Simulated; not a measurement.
Subject: the energy of the reaction between neutral defects in SiO2 (rutile, P4₂/mnm). Reaction: cell B + Ga (Cmce) → cell A + Al (fcc). The sign is products less reactants.

Cell A: a supercell of 72 sites of SiO2 (rutile, P4₂/mnm) with Ga on a Si site (6 O at 1.91–1.94 Å); partly filled levels (a metallic host or states in the gap) with PBE; an odd number of electrons; spin state with PBE: no moments, k-point mesh 3×3×3.
```
CELL_PARAMETERS angstrom
      8.47225     0.00000     0.00000
      0.00000     8.47225     0.00000
      0.00000     0.00000     8.07137
ATOMIC_POSITIONS crystal
  Si 0.25009 0.25009 0.16667
  Si 0.00000 0.00000 0.99992
  O  0.34504 0.34504 0.00007
  O  0.15261 0.15261 0.00048
  O  0.09746 0.40397 0.16667
  O  0.40397 0.09746 0.16667
  Si 0.24785 0.24785 0.50041
  Si 0.00000 0.00000 0.33342
  O  0.34504 0.34504 0.33326
  O  0.15261 0.15261 0.33285
  O  0.09525 0.40263 0.49952
  O  0.40263 0.09525 0.49952
  Si 0.24785 0.24785 0.83292
  Si 0.00000 0.00000 0.66667
  O  0.33781 0.33781 0.66667
  O  0.14907 0.14907 0.66667
  O  0.09525 0.40263 0.83381
  O  0.40263 0.09525 0.83381
  Si 0.24951 0.75049 0.16667
  Si 0.00000 0.50000 0.00031
  O  0.34490 0.84971 0.00194
  O  0.15029 0.65510 0.00194
  O  0.09616 0.90384 0.16667
  O  0.40340 0.59660 0.16667
  Si 0.25131 0.74869 0.49822
  Si 0.00000 0.50000 0.33302
  O  0.34490 0.84971 0.33140
  O  0.15029 0.65510 0.33140
  O  0.09709 0.90291 0.49925
  O  0.39824 0.60176 0.48509
  Si 0.25131 0.74869 0.83511
  Si 0.00000 0.50000 0.66667
  O  0.34776 0.84520 0.66667
  O  0.15480 0.65224 0.66667
  O  0.09709 0.90291 0.83408
  O  0.39824 0.60176 0.84824
  Si 0.75049 0.24951 0.16667
  Si 0.50000 0.00000 0.00031
  O  0.84971 0.34490 0.00194
  O  0.65510 0.15029 0.00194
  O  0.59660 0.40340 0.16667
  O  0.90384 0.09616 0.16667
  Si 0.74869 0.25131 0.49822
  Si 0.50000 0.00000 0.33302
  O  0.84971 0.34490 0.33140
  O  0.65510 0.15029 0.33140
  O  0.60176 0.39824 0.48509
  O  0.90291 0.09709 0.49925
  Si 0.74869 0.25131 0.83511
  Si 0.50000 0.00000 0.66667
  O  0.84520 0.34776 0.66667
  O  0.65224 0.15480 0.66667
  O  0.60176 0.39824 0.84824
  O  0.90291 0.09709 0.83408
  Si 0.74991 0.74991 0.16667
  Si 0.50000 0.50000 0.00106
  O  0.84739 0.84739 0.00048
  O  0.65496 0.65496 0.00007
  O  0.59603 0.90254 0.16667
  O  0.90254 0.59603 0.16667
  Si 0.75215 0.75215 0.50041
  Si 0.50000 0.50000 0.33228
  O  0.84739 0.84739 0.33285
  O  0.65496 0.65496 0.33326
  O  0.59737 0.90475 0.49952
  O  0.90475 0.59737 0.49952
  Si 0.75215 0.75215 0.83292
  Ga 0.50000 0.50000 0.66667
  O  0.85093 0.85093 0.66667
  O  0.66219 0.66219 0.66667
  O  0.59737 0.90475 0.83381
  O  0.90475 0.59737 0.83381
```

Cell B: a supercell of 72 sites of SiO2 (rutile, P4₂/mnm) with Al on a Si site (6 O at 1.85–1.90 Å); partly filled levels (a metallic host or states in the gap) with PBE; an odd number of electrons; spin state with PBE: no moments, k-point mesh 3×3×3.
```
CELL_PARAMETERS angstrom
      8.47225     0.00000     0.00000
      0.00000     8.47225     0.00000
      0.00000     0.00000     8.07137
ATOMIC_POSITIONS crystal
  Si 0.24999 0.24999 0.16667
  Si 0.00000 0.00000 0.99961
  O  0.34557 0.34557 0.00014
  O  0.15306 0.15306 0.00008
  O  0.09699 0.40365 0.16667
  O  0.40365 0.09699 0.16667
  Si 0.24914 0.24914 0.50103
  Si 0.00000 0.00000 0.33372
  O  0.34557 0.34557 0.33320
  O  0.15306 0.15306 0.33325
  O  0.09565 0.40292 0.49970
  O  0.40292 0.09565 0.49970
  Si 0.24914 0.24914 0.83230
  Si 0.00000 0.00000 0.66667
  O  0.34150 0.34150 0.66667
  O  0.15055 0.15055 0.66667
  O  0.09565 0.40292 0.83364
  O  0.40292 0.09565 0.83364
  Si 0.25023 0.74977 0.16667
  Si 0.00000 0.50000 0.00016
  O  0.34570 0.84855 0.00135
  O  0.15145 0.65430 0.00135
  O  0.09634 0.90366 0.16667
  O  0.40351 0.59649 0.16667
  Si 0.25238 0.74762 0.49885
  Si 0.00000 0.50000 0.33317
  O  0.34570 0.84855 0.33198
  O  0.15145 0.65430 0.33198
  O  0.09710 0.90290 0.49954
  O  0.40030 0.59970 0.49136
  Si 0.25238 0.74762 0.83449
  Si 0.00000 0.50000 0.66667
  O  0.34747 0.84578 0.66667
  O  0.15422 0.65253 0.66667
  O  0.09710 0.90290 0.83380
  O  0.40030 0.59970 0.84197
  Si 0.74977 0.25023 0.16667
  Si 0.50000 0.00000 0.00016
  O  0.84855 0.34570 0.00135
  O  0.65430 0.15145 0.00135
  O  0.59649 0.40351 0.16667
  O  0.90366 0.09634 0.16667
  Si 0.74762 0.25238 0.49885
  Si 0.50000 0.00000 0.33317
  O  0.84855 0.34570 0.33198
  O  0.65430 0.15145 0.33198
  O  0.59970 0.40030 0.49136
  O  0.90290 0.09710 0.49954
  Si 0.74762 0.25238 0.83449
  Si 0.50000 0.00000 0.66667
  O  0.84578 0.34747 0.66667
  O  0.65253 0.15422 0.66667
  O  0.59970 0.40030 0.84197
  O  0.90290 0.09710 0.83380
  Si 0.75001 0.75001 0.16667
  Si 0.50000 0.50000 0.99924
  O  0.84694 0.84694 0.00008
  O  0.65443 0.65443 0.00014
  O  0.59635 0.90301 0.16667
  O  0.90301 0.59635 0.16667
  Si 0.75086 0.75086 0.50103
  Si 0.50000 0.50000 0.33409
  O  0.84694 0.84694 0.33325
  O  0.65443 0.65443 0.33320
  O  0.59708 0.90435 0.49970
  O  0.90435 0.59708 0.49970
  Si 0.75086 0.75086 0.83230
  Al 0.50000 0.50000 0.66667
  O  0.84945 0.84945 0.66667
  O  0.65850 0.65850 0.66667
  O  0.59708 0.90435 0.83364
  O  0.90435 0.59708 0.83364
```

Reference: Al (fcc, Fm-3m), 1 atom in the cell, k-point mesh 26×26×26 on the run's own vectors. Conventional cell: a = b = c = 4.0416 Å, α = β = γ = 90.00°.

Reference: Ga (Cmce), 4 atoms in the cell, k-point mesh 16×16×14 on the run's own vectors. Conventional cell: a = 4.5914 Å, b = 7.7352 Å, c = 4.5770 Å, α = 90.00°, β = 90.00°, γ = 90.00°.

Plane-wave PAW calculations with the program, its default PAW set, cutoff 420 eV. The structures are at rest with PBE, within the held lattices. Neutral cells; Fermi-Dirac smearing of at most 0.10 eV in the solids, energies taken to zero width. Larger cells are relaxed from a start prepared with the learned potential CHGNet, on a coarser mesh till forces fall under 0.03 eV/Å, which some starts already meet. A dispersion term (D3(BJ), or D4 for r2SCAN) was computed beside these levels and is taken off wherever the name lacks it. Nuclei at rest; no vibrational terms. Cells are local rest points, mostly with their start's symmetry. Values are for these cell sizes.

**Question.** What value does PBE give?

**Answer.** 3.64 eV, for cell B + Ga (Cmce) → cell A + Al (fcc).
